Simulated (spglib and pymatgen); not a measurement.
# ErSnRh in P-62m

Space group P-62m (No. 189); a = b = 7.5482 Å, c = 3.7319 Å, α = β = 90.00°, γ = 120.00°

```tsv
atom	site	symmetry	x	y	z
Er	3f	m2m	0.0000	0.5962	0.0000
Sn	3g	m2m	0.7350	0.7350	0.5000
Rh	2d	-6..	0.3333	0.6667	0.5000
Rh	1a	-62m	0.0000	0.0000	0.0000
```

All Rh atoms are moved by 0.15 Å along [001], the rest is kept.

Q: Which space group has the crystal after this change?

A: Trigonal, point group 3m (order 6, from 12), Pearson symbol hP9. Sites in one of the equivalent settings:

Space group P31m (No. 157); a = b = 7.5482 Å, c = 3.7319 Å, α = β = 90.00°, γ = 120.00°

```
atom  site  symmetry       x       y       z
----  ----  --------  ------  ------  ------
Er      3c       ..m  0.0000  0.5962  0.0000
Sn      3c       ..m  0.7350  0.7350  0.5000
Rh      2b       3..  0.3333  0.6667  0.5402
Rh      1a       3.m  0.0000  0.0000  0.0402
```

Structure: Materials Project mp-31298, relaxed with DFT. Worked out with spglib and pymatgen to 0.01 Å.
